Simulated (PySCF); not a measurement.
Gas-phase reaction: 2 H3SiCCH + 3 C4H8 (isobutene) ⇌ 2 (CH3)2SiH2 + 4 C3H4 (propyne)

Method: PySCF energies plus ideal-gas RRHO corrections (1 bar). † marks an energy on the PBE0/def2-TZVP geometry and frequencies; other levels use their own. CCSD(T) freezes the core. All species are closed-shell singlets. B3LYP is the form with VWN-RPA correlation. CCSD(T) isn't extrapolated to the basis-set limit. The harmonic model lacks anharmonicity and excited electronic states, which grow with temperature; levels with a mode under 35 cm⁻¹ are left out. Internal rotation in C4H8 (isobutene), (CH3)2SiH2 is treated as a harmonic vibration of one conformer, which makes the entropy rough.

```csv
level,"ΔE electronic, kJ","ΔH°(298 K), kJ","ΔS°(298 K), J/K","ΔG°(1000 K), kJ"
B3LYP/def2-TZVP†,143,131,176,-49
BLYP/def2-TZVP†,130,118,176,-62
CCSD(T)/def2-SVP†,201,189,176,9
PBE/def2-SVP,180,169,177,-12
PBE/def2-TZVP†,154,142,176,-38
PBE0/def2-QZVP†,159,147,176,-34
PBE0/def2-SVP†,186,174,176,-6
PBE0/def2-TZVP,162,150,176,-30
r2SCAN/def2-TZVP†,163,151,176,-29
LDA/def2-TZVP†,200,188,176,8
ωB97X-V/def2-TZVP†,169,157,176,-23
```
ΔH° is lowest at BLYP/def2-TZVP† and highest at CCSD(T)/def2-SVP†. No reference value is set beside these.
